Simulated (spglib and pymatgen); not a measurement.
# K₃Tm(PO₄)₂: one structure

Space group P2₁/m (No. 11); a = 7.4527 Å, b = 5.6518 Å, c = 9.3855 Å, α = 90.00°, β = 90.99°, γ = 90.00°

```json
[
 {"atom": "K", "site": "2e", "symmetry": "m", "x": "0.2056", "y": "0.2500", "z": "0.0807"},
 {"atom": "K", "site": "2e", "symmetry": "m", "x": "0.6368", "y": "0.2500", "z": "0.4127"},
 {"atom": "K", "site": "2e", "symmetry": "m", "x": "0.5030", "y": "0.7500", "z": "0.1926"},
 {"atom": "Tm", "site": "2e", "symmetry": "m", "x": "0.0078", "y": "0.7500", "z": "0.2870"},
 {"atom": "P", "site": "2e", "symmetry": "m", "x": "0.1844", "y": "0.2500", "z": "0.4282"},
 {"atom": "P", "site": "2e", "symmetry": "m", "x": "0.7736", "y": "0.2500", "z": "0.0911"},
 {"atom": "O", "site": "2e", "symmetry": "m", "x": "0.0167", "y": "0.7500", "z": "0.5341"},
 {"atom": "O", "site": "2e", "symmetry": "m", "x": "0.2879", "y": "0.2500", "z": "0.5742"},
 {"atom": "O", "site": "4f", "symmetry": "1", "x": "0.2328", "y": "0.0251", "z": "0.3396"},
 {"atom": "O", "site": "4f", "symmetry": "1", "x": "0.8519", "y": "0.0247", "z": "0.1670"},
 {"atom": "O", "site": "2e", "symmetry": "m", "x": "0.1688", "y": "0.7500", "z": "0.0683"},
 {"atom": "O", "site": "2e", "symmetry": "m", "x": "0.5683", "y": "0.2500", "z": "0.1028"}
]
```

Question: Which lines does a powder of this crystal give with neutron radiation (λ = 1.5401 Å)?

Answer: Simulated powder pattern, neutron, λ = 1.5401 Å (kinematic, ideal powder, no thermal factors, coherent scattering alone; the 30 strongest lines at most, above 1 %, up to 2θ = 90°):

```tsv
2θ (°)	d (Å)	I/Imax (%)	hkl
11.86	7.452	95	(100)
21.78	4.076	33	(-1 1 1)
21.96	4.043	100	(111)
22.19	4.002	35	(-1 0 2)
30.37	2.940	33	(211)
31.63	2.826	55	(020)
32.68	2.737	59	(013)
37.10	2.421	55	(022)
37.24	2.411	69	(-3 0 1)
37.83	2.376	39	(203)
38.97	2.308	62	(-1 2 2)
40.05	2.249	41	(-1 0 4)
41.29	2.184	51	(221)
43.25	2.090	36	(-1 1 4)
44.78	2.022	67	(222)
45.27	2.001	36	(-2 0 4)
49.58	1.836	27	(-2 2 3)
49.91	1.825	44	(321)
52.24	1.749	33	(124)
66.05	1.413	89	(040)
66.70	1.401	48	(-4 2 3)
68.49	1.368	89	(026)
72.47	1.303	29	(521)
72.61	1.301	28	(513)
73.25	1.291	30	(-2 2 6)
74.09	1.278	35	(226)
78.34	1.219	36	(-3 4 1)
78.71	1.214	29	(243)+(433)
81.72	1.177	39	(-5 0 5)
89.33	1.095	31	(-3 2 7)
```

Coordinates from mp-1192398 of the Materials Project (computed, not measured). (spglib and pymatgen; tolerance 0.01 Å.)
